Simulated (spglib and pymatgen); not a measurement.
Space group P6₃/mmc (No. 194); a = b = 4.100 Å, c = 7.472 Å, α = β = 90.00°, γ = 120.00°

```tsv
atom	site	symmetry	x	y	z
Ho	2a	-3m.	0.0000	0.0000	0.0000
Si	2d	-6m2	0.6667	0.3333	0.2500
Cu	2c	-6m2	0.3333	0.6667	0.2500
```

The cell is strained by -3 % along [010]; perpendicular directions and fractional coordinates are kept.

Problem. What space group results, and how do the sites split?

Solution. Orthorhombic, point group mmm (order 8, from 24), Pearson symbol oS12. Geometry alone; nothing is said of energy. Sites in one of the equivalent settings:

Space group Cmcm (No. 63); a = 3.9770 Å, b = 7.1015 Å, c = 7.4720 Å, α = β = γ = 90.00°

```tsv
atom	site	symmetry	x	y	z
Ho	4a	2/m..	0.0000	0.0000	0.0000
Si	4c	m2m	0.0000	0.3333	0.2500
Cu	4c	m2m	0.0000	0.6667	0.2500
```

Coordinates from mp-4476 of the Materials Project (computed, not measured). Worked out with spglib and pymatgen to 0.01 Å.
